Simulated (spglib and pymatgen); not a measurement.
This cell was written in a non-standard basis with a shifted origin.

```xyz
10
Lattice="8.3366 -1.3045 -1.6788 4.6851 -7.0154 -6.9770 -10.1843 -1.5582 -5.2720" Properties=species:S:1:pos:R:3 pbc="T T T"
Gd    -2.2163    -4.2366    -7.6958
Gd    -2.2822    -2.1761    -4.2165
Gd     0.7701    -6.7466    -8.7620
Gd     9.0408    -5.9906    -6.9614
In     5.7548    -8.6213   -10.8171
In     3.4122    -5.1136    -7.3286
Pd     6.0779    -6.2904    -6.4471
Pd     3.2615    -3.5168    -4.7411
Pd     2.5942    -1.0741    -1.2593
Pd    -4.7737    -5.4059    -8.2374
```

Problem. Determine the space group and list the independent atoms.

Solution. Tetragonal, point group 4/mmm, Pearson symbol tP10; the primitive cell holds 10 atoms. Sites, in one of the equivalent choices of origin:

Space group P4/mbm (No. 127); a = 7.7409 Å, b = 7.7409 Å, c = 3.7546 Å, α = 90.00°, β = 90.00°, γ = 90.00°

```
atom  site  symmetry       x       y       z
----  ----  --------  ------  ------  ------
Gd      4h      m.2m  0.3257  0.1743  0.5000
In      2a     4/m..  0.0000  0.0000  0.0000
Pd      4g      m.2m  0.1282  0.3718  0.0000
```

The structure is the DFT-relaxed one (GGA, GGA+U or r2SCAN) of Materials Project entry mp-20654. By spglib and pymatgen, symprec 0.01 Å.
